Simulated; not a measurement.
# Li4ZrO4 (Cmcm):Li_i (8-fold void), thermodynamic levels from a 72-atom cell

Aim: at which Fermi levels does Li_i (8-fold void) in Li4ZrO4 (Cmcm) change its charge? The model is a cell of 72 host atoms with 1 Li put in.

Main program and level: unnamed code; place-levels on PBEsol runs: charge-transition levels and formation energies with image-charge correction and potential alignment at the atomic sites; PAW set soft_1.

**1. Starting point**

The cell holds 73 atoms: 33 Li, 8 Zr and 32 O. Its edges and angles: a = 9.698 Å, b = 10.350 Å, c = 10.954 Å, α = 54.1°, β = 59.8°, γ = 66.1°. It derives from Li4ZrO4 (space group Cmcm). Nearest the centre at fractional (0.883, 0.867, 0.633): Li73 at 0.00 Å, Li1 at 2.04 Å, Li28 at 2.04 Å, Li32 at 2.04 Å, Li8 at 2.04 Å, O54 at 2.05 Å, O52 at 2.05 Å, Li22 at 2.11 Å.

Screening for the image-charge correction: ε∞ = (3.42, 3.22, 3.39), ε0 = (8.13, 7.82, 7.48), computed on the host (DFPT, PBEsol).

The cell's shortest repeat is 9.7 Å.

**2. The runs of each charge state**

Levels follow from differences of total energies between charge states, each relaxed by itself.

Each atom starts 0.05 Å or so off its site in a random direction: a symmetric start keeps its symmetry, and would miss off-centre moves and Jahn–Teller distortions. Forces are taken at one point at (¼, ¼, ¼). The cell holds 1 electron more than the neutral one, with a uniform background that keeps it neutral on the whole.

The sampling was tested on the host first: at the k-points planned (1x1x1 shifted 0.25 0.25 0.25) its energy lies 0.001 eV an atom from the dense-mesh value, under the bound of 0.02 eV set for this test; that bounds the host's error, not the defect's.

One of the inputs; charge, spin and start change from state to state.

Contents of qm1.relax/input.yaml:

```yaml
crystal:
  lattice:
    - [0.0, 7.3119152, 6.37154158]
    - [8.15577433, 0.0, 6.37154158]
    - [8.15577433, 7.3119152, 0.0]
  atoms:
    - { symbol: Li, position: [0.0781841, 0.9218159, 0.4218159] }
    - { symbol: Li, position: [0.0781841, 0.9218159, 0.9218159] }
[... 5 atom lines left out ...]
    - { symbol: Li, position: [0.8281841, 0.6718159, 0.6718159] }
[... 1 atom line left out ...]
    - { symbol: Li, position: [0.42506698, 0.82493302, 0.8179324] }
    - { symbol: Li, position: [0.92506698, 0.32493302, 0.3179324] }
[... 3 atom lines left out ...]
    - { symbol: Li, position: [0.9320676, 0.8179324, 0.32493302] }
    - { symbol: Li, position: [0.9320676, 0.8179324, 0.82493302] }
    - { symbol: Li, position: [0.0679324, 0.1820676, 0.17506698] }
[... 2 atom lines left out ...]
    - { symbol: Li, position: [0.5679324, 0.6820676, 0.67506698] }
[... 1 atom line left out ...]
    - { symbol: Li, position: [0.07493302, 0.67506698, 0.6820676] }
[... 1 atom line left out ...]
    - { symbol: Li, position: [0.57493302, 0.17506698, 0.6820676] }
[... 3 atom lines left out ...]
    - { symbol: Li, position: [0.9218159, 0.0781841, 0.5781841] }
[... 3 atom lines left out ...]
    - { symbol: Li, position: [0.6718159, 0.8281841, 0.8281841] }
[... 2 atom lines left out ...]
    - { symbol: Zr, position: [0.70114501, 0.04885499, 0.45114501] }
[... 9 atom lines left out ...]
    - { symbol: O, position: [0.02846798, 0.72153202, 0.48865759] }
[... 6 atom lines left out ...]
    - { symbol: O, position: [0.85729888, 0.65357406, 0.84642594] }
[... 1 atom line left out ...]
    - { symbol: O, position: [0.09642594, 0.89270112, 0.60729888] }
[... 4 atom lines left out ...]
    - { symbol: O, position: [0.90357406, 0.10729888, 0.39270112] }
[... 4 atom lines left out ...]
    - { symbol: O, position: [0.64270112, 0.84642594, 0.65357406] }
[... 7 atom lines left out ...]
    - { symbol: O, position: [0.73865759, 0.01134241, 0.77846798] }
    - { symbol: Li, position: [0.883239, 0.866761, 0.633239] }
  host:
    repeats: [1, 1, 1]
    atoms:
      - { symbol: Li, position: [0.0781841, 0.9218159, 0.4218159] }
      - { symbol: Li, position: [0.0781841, 0.9218159, 0.9218159] }
      # ... 70 more atoms of the perfect host
total_charge: -1
basis:
  ecutwfc: 420
  xc_grid: 2
hamiltonian:
  xc: pbesol
  pseudopotentials: { kind: paw, paw: { folder: soft_1 }, xc_functional: pbe }
kpoints:
  mp_grid: { grid: [1, 1, 1], shift: [0.25, 0.25, 0.25] }
scf:
  occupations: { method: fixed }
  max_iter: 60
output:
  forces: true
  charged_corrections:
    epsilon: [3.42, 3.22, 3.39]
    static_epsilon: [8.13, 7.82, 7.48]
    defect_position: [0.883239, 0.866761, 0.633239]
relax:
  f_tol: 0.02
  max_steps: 80
  random_displacement: { amplitude: 0.05, seed: 4984 }
checkpoint:
  write: "../qm1.relax.run"
  compress: false
  write_wavefunctions: true
  write_every: 100000
```

Run with:

```sh
$ dft run input.yaml --threads 4 --pin off --max-ram 7536MiB --backend cpu --events-out ev --progress --plain --runs-dir out
```

Defect states can disperse in a cell of this size, so the energy is taken again at a 2×2×2 shifted mesh, on the relaxed structure.

The run of this state that the levels use, under PBEsol:

Contents of qm1.point/input.yaml:

```yaml
crystal:
  checkpoint: "../qm1.relax.run"
  host: checkpoint
total_charge: -1
basis:
  ecutwfc: 420
  xc_grid: 2
hamiltonian:
  xc: pbesol
  pseudopotentials: { kind: paw, paw: { folder: soft_1 }, xc_functional: pbe }
kpoints:
  mp_grid: { grid: [2, 2, 2], shift: [0.5, 0.5, 0.5] }
scf:
  occupations: { method: fermi_dirac, width: 0.01 }
  max_iter: 60
output:
  forces: true
  eigenvalues: true
  charged_corrections:
    epsilon: [3.42, 3.22, 3.39]
    static_epsilon: [8.13, 7.82, 7.48]
    defect_position: [0.883239, 0.866761, 0.633239]
  eigenstates: { localisation: true }
  populations: true
  band_densities: [{ bands: [v1, v1] }, { bands: [c1, c1] }]
  write_density: true
  write_potential: true
  volumetric_format: npy
checkpoint:
  read: "../qm1.relax.run"
  write: "../qm1.point.run"
  compress: false
  write_wavefunctions: false
  write_every: 100000
```

Relaxations under PBEsol at one point at (¼, ¼, ¼); times on 4 threads of Arm Neoverse V2, shared host:

| charge | moment (μB) | occupations | outcome | steps | largest displacement against the far atoms (Å) | time |
| --- | --- | --- | --- | --- | --- | --- |
| −1 | 0 | fixed | converged | 19 | 0.35 | 2.4 min |
| 0 | 1 | fixed | converged | 13 | 0.22 | 3.7 min |
| +1 | 0 | fixed | converged | 6 | 0.16 | 49 s |
| −1 | 2 | fixed | converged | 14 | 0.27 | 4.2 min |

Single points under PBEsol at a 2×2×2 shifted mesh; times on 4 threads of Arm Neoverse V2, shared host:

| charge | moment (μB) | occupations | outcome | time |
| --- | --- | --- | --- | --- |
| −1 | 0 | fermi-dirac | converged | 56 s |
| 0 | 1 | fermi-dirac | converged | 2.2 min |
| +1 | 0 | fermi-dirac | converged | 56 s |
| −1 | 2 | fermi-dirac | converged | 2.2 min |

Distances (Å) from Li73 to the nearest atoms after relaxation with PBEsol:

| charge | moment (μB) | 1. | 2. | 3. | 4. | 5. | 6. |
| --- | --- | --- | --- | --- | --- | --- | --- |
| −1 | 0 | O 1.99 | O 2.04 | O 2.08 | O 2.14 | Li 2.17 | Li 2.17 |
| −1 | 2 | O 1.98 | O 2.00 | O 2.08 | O 2.15 | Li 2.15 | Li 2.16 |
| 0 | 1 | O 1.99 | O 2.01 | O 2.13 | O 2.15 | Li 2.19 | Li 2.19 |
| +1 | 0 | O 2.02 | O 2.02 | O 2.12 | O 2.13 | Li 2.19 | Li 2.19 |

**3. Placing the levels, PBEsol**

A charged cell interacts with its images and the background, and its potential has another zero than the host's. place-levels removes the first by a point-charge model, screened by the static dielectric constant since the ions have relaxed around the charge, and the second by comparing potentials at atoms far from the defect.

The host is a run of the defect-free crystal in the same cutoffs, grids and k-points, so that basis and sampling errors cancel in part in the differences. Its band edges come from a run of the primitive cell that searches the zone for them. Chemical potentials are energies per atom of Li (bcc), run with the same functional and cutoff.

Contents of levels.point.yaml:

```yaml
host:
  run: host.point.run
  levels_from: { run: edges.point.run }
states: [qm1.point.run, q0_M1.point.run, qp1.point.run, qm1_M2.point.run]
geometry_from:
  qm1.point.run: qm1.relax.run
  q0_M1.point.run: q0_M1.relax.run
  qp1.point.run: qp1.relax.run
  qm1_M2.point.run: qm1_M2.relax.run
  host.point.run: host.relax.run
chemical_potentials:
  Li:
    energy: -202.997011
    dataset: <sha256 of the dataset>
epsilon: [3.42, 3.22, 3.39]
static_epsilon: [8.13, 7.82, 7.48]
vertical:
  - { from: qm1.point.run, to: qm1.point_neutral.run }
  - { from: qp1.point.run, to: qp1.point_neutral.run }
  - { from: qm1_M2.point.run, to: qm1_M2.point_neutral.run }
```

Run with:

```sh
$ dft place-levels levels.point.yaml -- --threads 4 --pin off --max-ram 7536MiB
```

Numbers of over 12 decimals in the logs are rounded to 6 here.

The log of the run:

```text
[... repeated set-up lines and file paths are left out, and long positions are rounded to six places ...]
(+1/0) 4.282 eV above the valence edge, 0.107 eV under the conduction edge
(0/-1) 4.609 eV above the valence edge (+4.631 eV without the band-filling correction), in the conduction band
formation energy of charge +1: -2.772 eV with the Fermi level at the valence edge
formation energy of charge 0: +1.509 eV with the Fermi level at the valence edge
formation energy of charge -1: +6.119 eV with the Fermi level at the valence edge
vertical -1 to 0: no energy, since no alignment is typed
  the change from vertical[0].from (qm1.point.run) to vertical[0].to (qm1.point_neutral.run): by its potential at epsilon [3.42, 3.22, 3.39] it stands at 0.787 0.407 0.093, with an rms radius of about 3.1 Å (1.6 1.9 1.9 Å across the planes of the cell's [...]
vertical +1 to 0: no energy, since no alignment is typed
  the change from vertical[1].from (qp1.point.run) to vertical[1].to (qp1.point_neutral.run): by its potential at epsilon [3.42, 3.22, 3.39] it stands at 0.195 0.565 0.937, with an rms radius of about 5.2 Å (3.0 3.0 3.0 Å across the planes of the cell's [...]
vertical -1 to 0: no energy, since no alignment is typed
  the change from vertical[2].from (qm1_M2.point.run) to vertical[2].to (qm1_M2.point_neutral.run): by its potential at epsilon [3.42, 3.22, 3.39] it stands at 0.200 0.612 0.311, with an rms radius of about 4.2 Å (1.5 1.8 3.4 Å across the planes of the cell's [...]
  edges by pbesol of host.levels_from (edges.point.run), its mesh sampled to repeats of 27.38 Å (the valence edge +0.071 eV and the conduction edge -0.181 eV from those of the host's own run), gap 4.389 eV; the host is sampled to repeats of 19.40 Å
  the defect's cells are sampled to repeats of 19.40 Å, like sampling
  charge +1: -57776.2379 eV with its correction of +0.356 eV, at epsilon [8.13, 7.82, 7.48], aligned at sites: +0.0641 eV, mean over 32 atomic sites at or beyond 4.85 Å from the defect at [0.8832, 0.8668, 0.6332], with +0.000000 for the charge's moments and [...]
  charge 0: +0.000 eV for its dipole among its images, +0.000 omitted
  charge -1: -57758.5363 eV with its correction of +0.029 eV, at epsilon [8.13, 7.82, 7.48], aligned at sites: +0.2626 eV, mean over 32 atomic sites at or beyond 4.85 Å from the defect at [0.8832, 0.8668, 0.6332], with +0.019171 for the charge's moments and [...]
  charge -1: states[0] (qm1.point.run) stands 0.001 eV higher, with a moment of 0.00 μB against 2.00
  of states[2] (qp1.point.run): it parts from the run at its places by a charge that spreads by about 3 Å along one vector (1.4 Å or more is wide), by its potential at epsilon [3.42, 3.22, 3.39], taken for that of held ions (one typed too small widens it), [...]
  of states[1] (q0_M1.point.run): its alignment with the host at atomic sites is doubtful: the mean over the far sites moves by -0.1452 eV from their farther parts to their nearer, more than 0.05 eV. [...]
  of states[3] (qm1_M2.point.run): it parts from the run at its places by a charge that spreads by about 3.4 Å along one vector (1.4 Å or more is wide), by its potential at epsilon [3.42, 3.22, 3.39], taken for that of held ions (one typed too small widens [...]
  of states[0] (qm1.point.run): it parts from the run at its places by a charge that spreads by about 1.9 Å along one vector (1.4 Å or more is wide), by its potential at epsilon [3.42, 3.22, 3.39], taken for that of held ions (one typed too small widens it), [...]
  of vertical[0].from (qm1.point.run): its displacements don't fall off away from the defect: farther atoms stand 0.089 Å off the host's places. [...]
  of vertical[0].to (qm1.point_neutral.run): its displacements don't fall off away from the defect: farther atoms stand 0.089 Å off the host's places. [...]
  of vertical[1].from (qp1.point.run): its displacements don't fall off away from the defect: farther atoms stand 0.031 Å off the host's places. [...]
  vertical[1].to (qp1.point_neutral.run): levels filled in part (TS 0.002 eV): its energy is of no whole electron's
  of vertical[1].to (qp1.point_neutral.run): its displacements don't fall off away from the defect: farther atoms stand 0.031 Å off the host's places. [...]
  of vertical[2].from (qm1_M2.point.run): its displacements don't fall off away from the defect: farther atoms stand 0.068 Å off the host's places. [...]
  vertical[2].to (qm1_M2.point_neutral.run): levels filled in part (TS 0.006 eV): its energy is of no whole electron's
  of vertical[2].to (qm1_M2.point_neutral.run): its displacements don't fall off away from the defect: farther atoms stand 0.068 Å off the host's places. [...]
```

It took 0.45 s on 4 threads of Arm Neoverse V2, shared host.

Levels between the charges placed, in eV above the valence top:

|  | gap (eV) | (+1/0) | (0/−1) |
| --- | --- | --- | --- |
| PBEsol | 4.39 | 4.28 | 4.61 |

Corrections by state:

| charge | moment (μB) | image terms and alignment (eV) | band filling (eV) | ε used | over the lowest of its charge, as the program ranks them, band filling apart (eV) |
| --- | --- | --- | --- | --- | --- |
| +1 | 0.0 | 0.356 | - | principal values (7.48, 7.82, 8.13) | 0.000 |
| 0 | 1.0 | 0.000 | - | - | 0.000 |
| −1 | 2.0 | 0.029 | -0.021 | principal values (7.48, 7.82, 8.13) | 0.000 |
| −1 | 0.0 | 0.050 | - | principal values (7.48, 7.82, 8.13) | 0.001 |

The charged structures listed were also run neutral, and place-levels reads from each pair, by the potential or the spins, how wide the charge is by which they differ; that can be the carrier of either run.

| charge | rms radius (Å) | spread where it is widest against the cell (Å) | wide from (Å) | reading |
| --- | --- | --- | --- | --- |
| +1 | 5.2 | 3.03 | 1.43 | wide |
| −1 | 4.2 | 3.39 | 1.43 | wide |

The neutral runs of these pairs need not share the spin of the lowest neutral state, and very wide values only mean spread over the cell.

From the program's caveats on the states, each cut to its opening words:

- charge +1: it parts from the run at its places by a charge that spreads by about 3 Å along one vector (1.4 Å or more is wide), by its potential at epsilon [3.42, 3.22, [...]
- charge +1: its displacements don't fall off away from the defect: farther atoms stand 0.031 Å off the host's places
- charge 0 (1 μB): its alignment with the host at atomic sites is doubtful: the mean over the far sites moves by -0.1452 eV from their farther parts to their nearer, more than [...]
- charge 0 (1 μB): its displacements don't fall off away from the defect: farther atoms stand 0.049 Å off the host's places
- charge −1 (2 μB): it parts from the run at its places by a charge that spreads by about 3.4 Å along one vector (1.4 Å or more is wide), by its potential at epsilon [3.42, 3.22, [...]
- charge −1 (2 μB): a band-filling correction moves a carrier to the host's band edge, which changes its energy by -0.021 eV
- charge −1 (2 μB): its alignment with the host at atomic sites is doubtful: the mean over the far sites moves by -0.1297 eV from their farther parts to their nearer, more than [...]
- charge −1 (2 μB): the far atoms show a dipole or second moment of the defect's charge, for which the correction takes or leaves out 0.19 eV: further moments aren't read, and the [...]
- charge −1 (2 μB): its sublattices stand up to 0.1147 Å off the host's, which by the two runs' forces adds about -0.01 eV to its energy against the host's, and moves the band [...]
- charge −1 (2 μB): its displacements don't fall off away from the defect: farther atoms stand 0.068 Å off the host's places
- charge −1: it parts from the run at its places by a charge that spreads by about 1.9 Å along one vector (1.4 Å or more is wide), by its potential at epsilon [3.42, 3.22, [...]
- charge −1: its alignment with the host at atomic sites is doubtful: the mean over the far sites moves by -0.1896 eV from their farther parts to their nearer, more than [...]
- charge −1: the far atoms show a dipole or second moment of the defect's charge, for which the correction takes or leaves out 0.133 eV: further moments aren't read, and [...]
- charge −1: its displacements don't fall off away from the defect: farther atoms stand 0.089 Å off the host's places

Chemical potentials of the elements' reference phases, run alike. Formation energy by charge state (elemental references; gap 4.39 eV):

| charge | at valence top (eV) | at conduction bottom (eV) | correction included (eV) |
| --- | --- | --- | --- |
| +1 | -2.77 | 1.62 | 0.36 |
| 0 | 1.51 | 1.51 | 0.00 |
| −1 | 6.12 | 1.73 | 0.01 |

```csv
Fermi level (eV),lowest formation energy (eV)
0.00,-2.77
0.40,-2.37
0.80,-1.98
1.20,-1.58
1.59,-1.18
1.99,-0.78
2.40,-0.38
2.79,0.02
3.19,0.42
3.59,0.82
3.99,1.22
4.39,1.51
```

**4. The same at the relaxations' own k-points**

The relaxations' own energies give the levels at their sampling, for comparison.

Contents of levels.relax_mesh.yaml:

```yaml
host:
  run: host.relax.run
  levels_from: { run: edges.relax.run }
states: [qm1.relax.run, q0_M1.relax.run, qp1.relax.run, qm1_M2.relax.run]
chemical_potentials:
  Li:
    energy: -202.997011
    dataset: <sha256 of the dataset>
```

Run with:

```sh
$ dft place-levels levels.relax_mesh.yaml -- --threads 4 --pin off --max-ram 7536MiB
```

The log of the run:

```text
(+1/0) 4.203 eV above the valence edge, 0.186 eV under the conduction edge
(0/-1) 4.538 eV above the valence edge, in the conduction band
formation energy of charge +1: -2.779 eV with the Fermi level at the valence edge
formation energy of charge 0: +1.424 eV with the Fermi level at the valence edge
formation energy of charge -1: +5.961 eV with the Fermi level at the valence edge
  edges by pbesol of host.levels_from (edges.relax.run), its mesh sampled to repeats of 27.38 Å (the valence edge +0.068 eV and the conduction edge -0.182 eV from those of the host's own run), gap 4.389 eV; the host is sampled to repeats of 9.70 Å
[... the lines on each state left out ...]
```

Wall time 0.16 s (4 threads).

Levels between neighbouring charges, in eV above the valence top:

|  | gap (eV) | (+1/0) | (0/−1) |
| --- | --- | --- | --- |
| one point at (¼, ¼, ¼) | 4.39 | 4.20 | 4.54 |
| a 2×2×2 shifted mesh | 4.39 | 4.28 | 4.61 |

Going from one point at (¼, ¼, ¼) to a 2×2×2 shifted mesh moves the levels that carry no band-filling term by up to 0.08 eV and formation energies against the elements by up to 0.16 eV; band-filling terms, which differ between samplings, are in these energies.

**5. Summary of results**

| Item | Value |
| --- | --- |
| gap of the host | 4.39 eV (PBEsol) |
| level (plus 1/0) | 4.28 eV above the valence top |
| level (0/minus 1) | 4.61 eV above the valence top, past the conduction bottom (4.63 eV above the valence top without the band-filling term) |
| lowest of the charges placed, just above the valence top (0.02 eV) | +1 |
| lowest of the charges placed, just below the conduction bottom (0.02 eV) | 0 |
| lowest formation energy at mid-gap of the charges run, elemental references | -0.58 eV |

Of the charges placed (−1, 0 and +1), the lowest changes at 4.28 eV (+1/0) above the valence top, in a gap of 4.39 eV. (+1/0) lies nearer to a band edge than the share of the finite-size correction in it (0.36 eV), and that correction holds for a localised charge alone. (+1/0) lies 0.11 eV from a band edge, less than the doubt on such levels. Charges above +1 were not placed, so these runs say nothing of levels that involve them. States placed: +1 at 0 μB; 0 at 1 μB; −1 at 2 μB and 0 μB. Other spin states or structures, where not listed, weren't placed. The program finds carriers beyond a band edge of the host and adds a band-filling term at charge −1 (-0.02 eV); steps to such a charge show no bound level, and a defect level inside a band would be read the same way. Going from one point at (¼, ¼, ¼) to a 2×2×2 shifted mesh moves the levels that carry no band-filling term by up to 0.08 eV and formation energies against the elements by up to 0.16 eV; band-filling terms, which differ between samplings, are in these energies. The program doubts the alignment of potentials for at least one state, a sign that the cell is small. What this leaves open: PBEsol makes the gap too small and tends to spread out bound carriers; where a gas molecule sets a chemical potential or the host's formation energy, its binding is uncorrected; force components of up to 0.31 eV/Å remain in a run at the final settings.

[Logs are printed without paths, hosts, clocks, repeated set-up lines and the standing remarks that a program may print on its own settings, such as how far it seeks lower states.]

[Hosts, paths, dates, database ids (printed as entryN), source tags and the programs' standing remarks are cut or masked in the printed files.]

[Where a table of states has a column of steps, it counts the stored structures, which are thinned; the runs took as many ionic steps or more.]

[A defect's name tells the site on which it was built; relaxed atoms can leave that site.]

[For some hosts the program warned that the k-mesh of the response run may be too coarse for force constants and the static dielectric constant; such warnings are not shown here.]
